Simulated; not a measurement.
# What CeSnO3 (model cell, started as cubic perovskite with Ce in the octahedra) distorts into

Which phase does CeSnO3 (model cell, started as cubic perovskite with Ce in the octahedra) fall into along its unstable mode, and how much energy does it gain?

Calculated with an electronic-structure code; DFT PBEsol, scalar-relativistic, plane waves, PAW; PAW set soft_1.

The structure was built from a prototype and need not be the compound's stable phase.

**1. Starting point**

It takes space group Pm-3m (No. 221, cubic). Conventional cell: a = 4.366 Å, b = 4.366 Å, c = 4.366 Å, α = 90.00°, β = 90.00°, γ = 90.00°. Nearest to Sn lie 12 O at 3.09 Å. Nearest to Ce lie 6 O at 2.18 Å. O has 2 Ce at 2.18 Å nearest. Farther neighbours and most contacts between anions are not listed.

As a file:

```cif
data_structure
_symmetry_space_group_name_H-M 'Pm-3m'
_symmetry_Int_Tables_number 221
_cell_length_a 4.3664
_cell_length_b 4.3664
_cell_length_c 4.3664
_cell_angle_alpha 90.000
_cell_angle_beta 90.000
_cell_angle_gamma 90.000
_cell_volume 83.25
loop_
_atom_site_label
_atom_site_type_symbol
_atom_site_symmetry_multiplicity
_atom_site_Wyckoff_symbol
_atom_site_fract_x
_atom_site_fract_y
_atom_site_fract_z
_atom_site_occupancy
Sn1 Sn 1 a 0.00000 0.00000 0.00000 1
Ce1 Ce 1 b 0.50000 0.50000 0.50000 1
O1 O 3 c 0.50000 0.50000 0.00000 1
```

**2. Response at finite wavevector**

The cell comes from relaxations at this level that are not shown. Stability and thermal properties need the whole zone. Linear response on a 4×4×4 q mesh gives force constants as far as a supercell of that size would, and the tensors from the zone-centre run are typed in so that the long-range dipole term is interpolated apart.

The input, input.yaml:

```yaml
crystal:
  lattice:
    - [4.366378742, 0.0, 0.0]
    - [0.0, 4.366378742, 0.0]
    - [0.0, 0.0, 4.366378742]
  atoms:
    - { symbol: Sn, position: [0.0, 0.0, 0.0] }
    - { symbol: Ce, position: [0.5, 0.5, 0.5] }
    - { symbol: O, position: [0.5, 0.5, 0.0] }
    - { symbol: O, position: [0.5, 0.0, 0.5] }
    - { symbol: O, position: [0.0, 0.5, 0.5] }
kpoints:
  mp_grid: { grid: [12, 12, 12] }
hamiltonian:
  xc: pbesol
  pseudopotentials: { kind: paw, paw: { folder: soft_1 }, xc_functional: pbe }
scf:
  occupations: { method: fixed }
output:
  eigenvalues: true
phonons:
  method: dfpt
  qmesh: [4, 4, 4]
  temperatures: { t_max: 1000, t_step: 50 }
  qpath:
    path:
      - [[0.0, 0.0, 0.0], [0.0, 0.5, 0.0], [0.5, 0.5, 0.0], [0.0, 0.0, 0.0], [0.5, 0.5, 0.5], [0.0, 0.5, 0.0]]
      - [[0.5, 0.5, 0.5], [0.5, 0.5, 0.0]]
    npoints: 10
  non_analytic_term:
    high_frequency_dielectric_tensor: [[8.6063, 0.0, 0.0], [0.0, 8.6063, 0.0], [0.0, 0.0, 8.6063]]
    born_effective_charges:
      - { species: Sn, tensor: [[4.2489, 0.0, 0.0], [0.0, 4.2489, 0.0], [0.0, 0.0, 4.2489]] }
      - { species: Ce, tensor: [[5.2086, 0.0, 0.0], [0.0, 5.2086, 0.0], [0.0, 0.0, 5.2086]] }
      - { species: O, tensor: [[-2.2418, 0.0, 0.0], [0.0, -2.2418, 0.0], [0.0, 0.0, -4.9739]] }
      - { species: O, tensor: [[-2.2418, 0.0, 0.0], [0.0, -4.9739, 0.0], [0.0, 0.0, -2.2418]] }
      - { species: O, tensor: [[-4.9739, 0.0, 0.0], [0.0, -2.2418, 0.0], [0.0, 0.0, -2.2418]] }
    source: "zone-centre run at this cell"
```

Started as:

```console
$ dft run input.yaml --threads 8 --pin off --max-ram 16384MiB --backend cpu --events-out ev --progress --plain --runs-dir out
```

Numbers of over 12 decimals in the logs are rounded to 6 here.

Log:

```text
Engine: dft, x86_64-unknown-linux-gnu
Pseudopotentials: kind: paw
Pseudopotential: Sn, paw, valence charge 14, recommended cutoff 420 eV (normal), soft_1/Sn.paw
Pseudopotential: Ce, paw, valence charge 12, recommended cutoff 420 eV (normal), soft_1/Ce.paw
Pseudopotential: O, paw, valence charge 6, recommended cutoff 420 eV (normal), soft_1/O.paw
Functional definition: PBEsol
  exchange = pbesol_x
  correlation = pbesol_c
Crystal: 5 atoms, lattice volume = 83.246 Å³
Basis set: ecut = 420 eV, 1647 PW (Γ), exchange–correlation on 60×60×60 points (8 copies of the dense FFT grid, shifted against one another)
Bands: 27, of which v1, the nominal top of the filled ones, is band 22 counted from 1 (21 counted from 0)
Symmetry: 48 space group operations
k-points: 84 of 1728
Non-local potential: Sn, projectors of the file, l = 0: 2, l = 1: 2, l = 2: 2, l = 3: 1
Non-local potential: Ce, projectors of the file, l = 0: 3, l = 1: 2, l = 2: 2, l = 3: 3
Non-local potential: O, projectors of the file, l = 0: 2, l = 1: 2, l = 2: 1
PAW form: soft (Blöchl's): semilocal exchange-correlation on the pseudo side does not see the compensation charge
PAW frozen core: Sn, regenerated for the run's functional, and the local potential with it (the file was generated under x = pbe(κ = 0.804, μ = 0.219515), c = pbe(β = 0.066725))
PAW frozen core: Ce, regenerated for the run's functional, and the local potential with it (the file was generated under x = pbe(κ = 0.804, μ = 0.219515), c = pbe(β = 0.066725))
PAW frozen core: O, regenerated for the run's functional, and the local potential with it (the file was generated under x = pbe(κ = 0.804, μ = 0.219515), c = pbe(β = 0.066725))
PAW one-centre angular grid: Sn, 590 points (default); XC on 64 Gauss nodes
PAW one-centre angular grid: Ce, 590 points (default); XC on 64 Gauss nodes
PAW one-centre angular grid: O, 110 points (default); XC on 64 Gauss nodes
Initial density: superposition of atomic densities (chi_scale 0.1, normalization cell, long waves kept (reshape's long-wave potential 0.00 eV rms))
Initial wavefunctions: pseudopotential atomic-orbital guess
Functional: x = pbesol(κ = 0.804, μ = 0.123457), c = pbesol(β = 0.046)
SCF iter   1: F=—  HF=-14122.587869 eV  |F-HF|=—  |Δ(HF+E_count)|=         —  Δρ=9.69e-2  dr2=1.48e1  ethr=3.10e-3  ⟨swp⟩=3.1  Hψ=8009  notcnv=0  defer=123
preconditioner: auto → Resta (q_TF=auto, 2.453 Å⁻¹)  ε∞=6.3  [insulator: Δε(μ)=0.834 eV  Ē_g=11.481 eV  n_scr=18 (ndim 8)  ℏωp=26.4 eV  f_vac=0.000  ε∞_Penn≈6.3]
SCF iter   2: F=—  HF=-14122.603366 eV  |F-HF|=—  |Δ(HF+E_count)|=   1.55e-2  Δρ=1.01e-1  dr2=8.82e0  ethr=3.10e-3  ⟨swp⟩=3.0  Hψ=5410  notcnv=0  defer=181
SCF iter   3: F=—  HF=-14120.771228 eV  |F-HF|=—  |Δ(HF+E_count)|=    1.83e0  Δρ=3.92e-2  dr2=1.40e0  ethr=3.10e-3  ⟨swp⟩=3.7  Hψ=6863  notcnv=0  defer=122
SCF iter   4: F=—  HF=-14120.536683 eV  |F-HF|=—  |Δ(HF+E_count)|=   2.35e-1  Δρ=3.36e-2  dr2=1.73e0  ethr=3.10e-3  ⟨swp⟩=3.4  Hψ=6400  notcnv=0  defer=109
SCF iter   5: F=—  HF=-14120.293407 eV  |F-HF|=—  |Δ(HF+E_count)|=   2.43e-1  Δρ=1.94e-2  dr2=4.10e-1  ethr=3.10e-3  ⟨swp⟩=2.6  Hψ=3910  notcnv=0  defer=119
SCF iter   6: F=—  HF=-14120.240521 eV  |F-HF|=—  |Δ(HF+E_count)|=   5.29e-2  Δρ=5.13e-3  dr2=2.33e-2  ethr=9.31e-4  ⟨swp⟩=3.3  Hψ=4337  notcnv=0  defer=149
SCF iter   7: F=—  HF=-14120.236674 eV  |F-HF|=—  |Δ(HF+E_count)|=   3.85e-3  Δρ=6.57e-4  dr2=1.94e-4  ethr=5.30e-5  ⟨swp⟩=3.5  Hψ=3890  notcnv=0  defer=169
SCF iter   8: F=—  HF=-14120.236676 eV  |F-HF|=—  |Δ(HF+E_count)|=   2.43e-6  Δρ=3.44e-4  dr2=9.99e-5  ethr=4.42e-7  ⟨swp⟩=2.9  Hψ=3777  notcnv=0  defer=238
SCF iter   9: F=—  HF=-14120.236681 eV  |F-HF|=—  |Δ(HF+E_count)|=   4.84e-6  Δρ=3.10e-4  dr2=9.92e-5  ethr=2.27e-7  ⟨swp⟩=1.0  Hψ=2218  notcnv=0  defer=134
SCF iter  10: F=—  HF=-14120.236667 eV  |F-HF|=—  |Δ(HF+E_count)|=   1.38e-5  Δρ=6.20e-5  dr2=4.29e-6  ethr=2.25e-7  ⟨swp⟩=2.3  Hψ=2837  notcnv=0  defer=83
SCF iter  11: F=—  HF=-14120.236668 eV  |F-HF|=—  |Δ(HF+E_count)|=   1.04e-6  Δρ=9.18e-6  dr2=9.77e-8  ethr=9.75e-9  ⟨swp⟩=2.0  Hψ=2938  notcnv=0  defer=107
SCF iter  12: F=—  HF=-14120.236668 eV  |F-HF|=—  |Δ(HF+E_count)|=   7.47e-9  Δρ=1.82e-6  dr2=2.72e-9  ethr=2.22e-10  ⟨swp⟩=2.0  Hψ=3910  notcnv=0  defer=108
SCF iter  13: F=—  HF=-14120.236668 eV  |F-HF|=—  |Δ(HF+E_count)|=  3.29e-10  Δρ=1.25e-7  dr2=1.48e-11  ethr=6.17e-12  ⟨swp⟩=2.0  Hψ=2960  notcnv=0  defer=108
SCF iter  14: F=-14120.236668 eV  HF=-14120.236668 eV  |F-HF|=0.00e0  |Δ(HF+E_count)|=  1.82e-12  Δρ=4.24e-8  dr2=2.04e-12  ethr=1.00e-12  ⟨swp⟩=11.8  Hψ=12787  notcnv=0
SCF 1 converged in 14 iterations: F = -14120.236668 eV  dr2 = 2.04e-12
  greatest PAW one-centre occupation: 0.993 electrons in one spin orbital (limit 2), on the Sn atom at site 0 (counted from 0), in its partial waves of l = 2
NSCF: frozen V_eff on 84 k-points
NSCF: frozen V_eff on 343 k-points
DFPT response loops at q = (0, 0, 0) (fractional): preconditioner auto → Resta (q_TF=auto, 2.453 Å⁻¹)  ε∞=7.1 (no band partly filled); β = 1.00, the filter's whole step (`scf.mixing.beta` (0.50) is not read by the response loops at its default; to damp them type it under 1.00, their step now; it binds the ground state too); Broyden in place of MSR1
NSCF: frozen V_eff on 1176 k-points
DFPT response loops at q = (0, 0, 0.25) (fractional): mixed as the last ones told, above
NSCF: frozen V_eff on 686 k-points
DFPT response loops at q = (0, 0, -0.5) (fractional): mixed as the last ones told, above
NSCF: frozen V_eff on 2016 k-points
DFPT response loops at q = (0, 0.25, 0.25) (fractional): mixed as the last ones told, above
NSCF: frozen V_eff on 1176 k-points
DFPT response loops at q = (0, 0.25, -0.5) (fractional): mixed as the last ones told, above
NSCF: frozen V_eff on 686 k-points
DFPT response loops at q = (0, -0.5, -0.5) (fractional): mixed as the last ones told, above
NSCF: frozen V_eff on 3456 k-points
DFPT response loops at q = (0.25, 0.25, 0.25) (fractional): mixed as the last ones told, above
NSCF: frozen V_eff on 2016 k-points
DFPT response loops at q = (0.25, 0.25, -0.5) (fractional): mixed as the last ones told, above
NSCF: frozen V_eff on 1176 k-points
DFPT response loops at q = (0.25, -0.5, -0.5) (fractional): mixed as the last ones told, above
NSCF: frozen V_eff on 686 k-points
DFPT response loops at q = (-0.5, -0.5, -0.5) (fractional): mixed as the last ones told, above
SCF converged after 14 iterations
Free energy (F): -14120.236668 eV
Harris-Foulkes:  -14120.236668 eV  (|F-HF|=0.00e0)
Internal energy: -14120.236668 eV  (E = F + TS)
E sigma→0 (E₀):  -14120.236668 eV
Fermi energy:    8.275249 eV
--- Per-component energies (eV) ---
  E_band       = -140.469252
  E_kinetic    = 908.297740
  E_local      = -2409.004859  (includes V_loc(G=0)·N_el)
  E_nonlocal   = 404.578825
  E_hartree    = 1006.032326
  E_xc         = -483.597529
  E_vxc        = -525.156687  (∫ρ·V_xc dr)
  E_paw        = -10246.977825  (= ΣΔE_a)
  E_vpaw       = -531.251434  (= ΣTr[D̂ρ^β])
  E_aug_tail   = 0.002485  (compensation charges beyond the density's cutoff)
  E_ewald      = -3300.184383
  E_core_change = 0.616553  (= ΣΔE_core)
  E_smearing   = -0.000000  (= −TS)
  E_closure    = 0.000000  (closes the sum)
  Σ components = -14120.236668   (vs F -14120.236668, Δ=0.00e0)
--- Band table (eV; the first three rows and the last of 84) ---
  k-point 0: bands = [... 18 lower, 6.7821, 8.2752, 8.2752, 8.2752, 10.9042, 11.4132, 11.4132, 11.4132, ... 1 higher]
  k-point 1: bands = [... 18 lower, 6.7627, 8.1007, 8.2705, 8.2705, 10.9023, 11.3823, 11.3823, 11.4125, ... 1 higher]
  k-point 2: bands = [... 18 lower, 6.7105, 7.6029, 8.2612, 8.2612, 10.8972, 11.3125, 11.3125, 11.4108, ... 1 higher]
  k-point 83: bands = [... 18 lower, 6.3961, 7.8132, 7.8132, 7.8132, 10.9336, 10.9336, 10.9336, 10.9372, ... 1 higher]
--- Phonons (Γ-DFPT): 4 representative perturbations + reference (Σ response iterations 12) ---
  ASR residual: 3.256e-5 → 0.000e0 eV/Å²; symmetrization residual: 1.370e-6 eV/Å²
  ASR residual per site (eV/Å²): 1.21e-5 3.26e-5 2.10e-5 2.10e-5 2.10e-5
  Γ frequencies (cm⁻¹): -196.61 -196.61 -196.61 -139.71 -139.71 -139.71 0.00 0.00 0.00 138.91 138.91 138.91 510.83 510.83 510.83
--- Phonons (arbitrary-q DFPT): 10 irreducible q on the 4×4×4 mesh ---
  q = [0.0000, 0.0000, 0.0000] (star 1, of the zone-centre solve; hermiticity 1.93e-7, symmetrization 4.84e-12): -196.61 -196.61 -196.61 -139.71 -139.71 -139.71 -0.00 0.00 0.00 138.91 138.91 138.91 510.83 510.83 510.83
  q = [0.0000, 0.0000, 0.2500] (star 6, 9 solved perturbations in 4536 linear systems a pass and spin channel, the states on 588 of 1728 k-point pairs; hermiticity 3.87e-7, symmetrization 9.99e-13): -180.13 -180.13 -128.59 -126.55 -126.55 46.22 46.22 48.39 90.99 129.33 129.33 226.22 511.01 511.01 642.38
  q = [0.0000, 0.0000, -0.5000] (star 3, 9 solved perturbations in 2646 linear systems a pass and spin channel, the states on 343 of 1728 k-point pairs; hermiticity 1.47e-7, symmetrization 1.76e-12): -158.40 -158.40 -123.15 -123.15 -118.15 73.44 95.83 95.83 101.41 101.41 118.53 267.08 511.05 511.05 662.38
  q = [0.0000, 0.2500, 0.2500] (star 12, 9 solved perturbations in 7686 linear systems a pass and spin channel, the states on 1008 of 1728 k-point pairs; hermiticity 1.93e-7, symmetrization 3.75e-13): -207.69 -164.93 -160.62 -120.48 -106.37 49.81 67.76 69.37 119.92 145.68 191.46 230.41 488.81 511.21 680.42
  q = [0.0000, 0.2500, -0.5000] (star 12, 15 solved perturbations on 588 of 1728 k-point pairs; hermiticity 2.94e-7, symmetrization 3.05e-14): -210.38 -157.44 -155.48 -132.72 -96.99 76.76 77.76 92.55 98.67 188.99 191.79 259.85 480.73 511.33 701.25
  q = [0.0000, -0.5000, -0.5000] (star 3, 9 solved perturbations in 2646 linear systems a pass and spin channel, the states on 343 of 1728 k-point pairs; hermiticity 2.23e-7, symmetrization 3.09e-13): -236.83 -183.25 -183.25 -65.71 -57.67 -57.67 93.80 97.36 97.36 237.28 237.28 240.63 463.00 511.56 727.16
  q = [0.2500, 0.2500, 0.2500] (star 8, 4 solved perturbations in 4536 linear systems a pass and spin channel, the states on 1728 of 1728 k-point pairs; hermiticity 1.58e-7, symmetrization 1.32e-12): -197.13 -197.13 -188.81 -126.40 -126.40 -48.79 131.63 131.63 147.42 187.39 187.39 229.03 486.74 486.74 709.68
  q = [0.2500, 0.2500, -0.5000] (star 12, 9 solved perturbations in 7686 linear systems a pass and spin channel, the states on 1008 of 1728 k-point pairs; hermiticity 3.55e-7, symmetrization 5.12e-13): -206.81 -204.05 -178.98 -142.49 -135.16 -67.29 133.21 170.56 174.90 186.85 194.85 251.20 474.55 484.67 728.00
  q = [0.2500, -0.5000, -0.5000] (star 6, 9 solved perturbations in 4536 linear systems a pass and spin channel, the states on 588 of 1728 k-point pairs; hermiticity 3.94e-7, symmetrization 9.17e-14): -236.02 -205.32 -205.32 -137.35 -137.35 -105.16 170.42 171.57 171.57 224.05 232.56 232.56 458.57 478.39 747.34
  q = [-0.5000, -0.5000, -0.5000] (star 1, 4 solved perturbations in 931 linear systems a pass and spin channel, the states on 343 of 1728 k-point pairs; hermiticity 3.72e-7, symmetrization 4.79e-13): -235.23 -235.23 -235.23 -147.81 -147.81 -147.81 206.97 206.97 206.97 222.28 222.28 222.28 454.13 454.13 762.72
  sum rule: each row above includes the acoustic sum rule's correction from the zone centre's row sums; it moved no ω² by more than (0.60 cm⁻¹)²
  mesh force constants: q→R imaginary residual 1.36e-18; ASR residual 3.256e-5 → 0.000e0 eV/Å²; symmetrization residual 1.776e-14 eV/Å²
  interpolated dispersion: 63 rows × 15 modes
  density of states and harmonic sums: on the 16×16×16 q-mesh, interpolated from the force constants of a 4×4×4 supercell (with the dipole–dipole term of supplied tensors)
  largest difference from the sums on the solved wave vectors: F 2.74e-2 eV, S 3.28e-5 and C_V 5.31e-6 eV/K
  zero-point energy: 0.165028 eV/cell   skipped modes (ω ≤ 0): 910, of them read as no rigid motion or as one in doubt: 907 (5.469e0 modes/cell left out, lowest -236.83 cm⁻¹)   left out of the sums: 3.65e-1 of the cell's modes: C_V's classical limit lies that fraction below 3 k_B per atom; for a crystal, a wire or a layer, F and S can be off by more, and a phonons.interpolated_qmesh denser along its periods is the remedy for the sampling
```

Elapsed: 13 min, on 8 threads of Intel Xeon 6975P-C (Granite Rapids), shared host; peak memory 9.1 GiB; 1.5 h of CPU time.

This step gave:

| Item | Value |
| --- | --- |
| gap on the k-mesh | 1.189 eV |
| volume per atom | 16.65 Å³ |
| sum-rule residual before enforcement | 3.26e-5 eV/Å² |
| lowest frequency on the path | -236.8 cm⁻¹ |
| point group | m-3m |
| highest frequency on the path or at a solved wavevector | 762.7 cm⁻¹ |
| highest optical mode at the zone centre (no LO-TO term) | 510.8 cm⁻¹ |
| lowest optical zone-centre mode | -196.6 cm⁻¹ |
| lowest mode on the q mesh (acoustic modes at Γ apart) | -236.8 cm⁻¹ |

Frequencies (cm⁻¹) solved at each irreducible wavevector; negative means imaginary. Frequencies by wavevector, by row:

```
q in reciprocal lattice units  star  mode 1  mode 2  mode 3  mode 4  mode 13  mode 14  mode 15
                        0 0 0     1  -196.6  -196.6  -196.6  -139.7    510.8    510.8    510.8
                     0 0 0.25     6  -180.1  -180.1  -128.6  -126.5      511      511    642.4
                     0 0 -0.5     3  -158.4  -158.4  -123.2  -123.2    511.1    511.1    662.4
                  0 0.25 0.25    12  -207.7  -164.9  -160.6  -120.5    488.8    511.2    680.4
                  0 0.25 -0.5    12  -210.4  -157.4  -155.5  -132.7    480.7    511.3    701.2
                  0 -0.5 -0.5     3  -236.8  -183.2  -183.2   -65.7      463    511.6    727.2
               0.25 0.25 0.25     8  -197.1  -197.1  -188.8  -126.4    486.7    486.7    709.7
               0.25 0.25 -0.5    12  -206.8  -204.1    -179  -142.5    474.6    484.7      728
               0.25 -0.5 -0.5     6    -236  -205.3  -205.3  -137.3    458.6    478.4    747.3
               -0.5 -0.5 -0.5     1  -235.2  -235.2  -235.2  -147.8    454.1    454.1    762.7
```

Interpolated from a 4×4×4 q mesh, with the LO-TO term (at Γ the limit along the path; where Γ stands inside the path, tables give the limit on arrival). The phonon branches at the labelled points (cm⁻¹):

```
    point  branch 1  branch 2  branch 3  branch 4  branch 12  branch 13  branch 14  branch 15
        Γ      -197      -197      -140      -140        181        511        511        620
  halfway      -180      -180      -129      -126        226        511        511        642
        X      -158      -158      -123      -123        267        511        511        662
  halfway      -210      -157      -156      -133        260        481        511        701
        M      -237      -183      -183       -66        241        463        512        727
  halfway      -208      -165      -161      -120        230        489        511        680
        Γ      -197      -197      -140      -140        181        511        511        620
  halfway      -197      -197      -189      -126        229        487        487        710
        R      -235      -235      -235      -148        222        454        454        763
  halfway      -207      -204      -179      -142        251        474        485        728
        X      -158      -158      -123      -123        267        511        511        662
jump to R      -235      -235      -235      -148        222        454        454        763
  halfway      -236      -205      -205      -137        233        459        478        747
        M      -237      -183      -183       -66        241        463        512        727
```

Symmetry leaves 10 wavevectors to solve. The lowest mode among them, the acoustic zeros apart, lies at q = (0, -0.5, -0.5) and is imaginary, 236.8i cm⁻¹, so the energy falls along it.

**3. The mode frozen in, largest atomic shift 0 Å**

The mode followed lies at q = (0, -0.5, -0.5) with frequency 236.8i cm⁻¹, the softest among the wavevectors solved. At small amplitude the distorted cell has space group no. 127 by a symmetry search on the positions. The undistorted cell that holds it gives the zero of energy on the same k mesh.

System of this step: CeSnO3 (model cell, started as cubic perovskite with Ce in the octahedra). Symmetry: Pm-3m, No. 221, cubic system. Conventional cell: a = 4.366 Å, b = 4.366 Å, c = 4.366 Å, α = 90.00°, β = 90.00°, γ = 90.00°. Nearest to Sn lie 12 O at 3.09 Å. Nearest to Ce lie 6 O at 2.18 Å. Nearest to O lie 2 Ce at 2.18 Å. O has 2 Ce at 2.18 Å nearest. Farther neighbours and most contacts between anions are not listed.

The input, input.yaml:

```yaml
crystal:
  lattice:
    - [-4.366378742, 0.0, 0.0]
    - [0.0, -4.366378742, -4.366378742]
    - [0.0, -4.366378742, 4.366378742]
  atoms:
    - { symbol: Sn, position: [0.0, 0.5, 0.5] }
    - { symbol: Sn, position: [0.0, 0.0, 0.0] }
    - { symbol: Ce, position: [0.5, 0.0, 0.5] }
    - { symbol: Ce, position: [0.5, 0.5, 0.0] }
    - { symbol: O, position: [0.5, 0.25, 0.25] }
    - { symbol: O, position: [0.5, 0.75, 0.75] }
    - { symbol: O, position: [0.5, 0.25, 0.75] }
    - { symbol: O, position: [0.5, 0.75, 0.25] }
    - { symbol: O, position: [0.0, 0.0, 0.5] }
    - { symbol: O, position: [0.0, 0.5, 0.0] }
kpoints:
  mp_grid: { grid: [6, 4, 4] }
hamiltonian:
  xc: pbesol
  pseudopotentials: { kind: paw, paw: { folder: soft_1 }, xc_functional: pbe }
scf:
  occupations: { method: gaussian, width: 0.02 }
output:
  forces: true
  stress: true
  eigenvalues: true
```

Log:

```text
band count auto-derived: 63 (N_el = 88.0; filled up to band 44; 54 by the electrons, moments and atoms)
[...]
Crystal: 10 atoms, lattice volume = 166.492 Å³
Basis set: ecut = 420 eV, 3275 PW (Γ), exchange–correlation on 60×90×90 points (8 copies of the dense FFT grid, shifted against one another)
[...]
k-point 0: bands = [... 40 lower, 8.1552, 8.2755, 8.2755, 8.2764, 10.3659, 10.7344, 10.7344, 10.9046, ... 15 higher]
  k-point 1: bands = [... 40 lower, 7.8228, 7.9476, 8.1746, 8.2555, 10.5318, 10.6103, 10.8910, 10.9201, ... 15 higher]
  k-point 2: bands = [... 40 lower, 7.3519, 7.3519, 8.2138, 8.2138, 10.7051, 10.7051, 10.7912, 10.7912, ... 15 higher]
  k-point 23: bands = [... 40 lower, 7.8102, 7.8102, 8.1542, 8.1542, 10.3659, 10.3659, 10.7344, 10.7344, ... 15 higher]
[key lines of the parts left out:]
SCF converged after 9 iterations
Free energy (F): -28240.471969 eV
Fermi energy:    8.870037 eV
P = ⅓ Tr σ = -0.0053 GPa (-0.053 kbar)
```

Run time: 1.8 s. Hardware: 8 threads; peak memory 0.89 GiB.

This step gave:

```
pressure                         : -0.005263 GPa
gap on the k-mesh                : 1.187 eV
energy from the undistorted cell : 0 meV/atom
```

At this level the gap is 1.19 eV on the k-mesh of the self-consistent run, which can miss the band edges.

(Part 1 of 3 ends here.)

[Logs are printed without paths, hosts, clocks, repeated set-up lines and the standing remarks that a program may print on its own settings, such as how far it seeks lower states.]

[Hosts, paths, dates, database ids (printed as entryN), source tags and the programs' standing remarks are cut or masked in the printed files.]
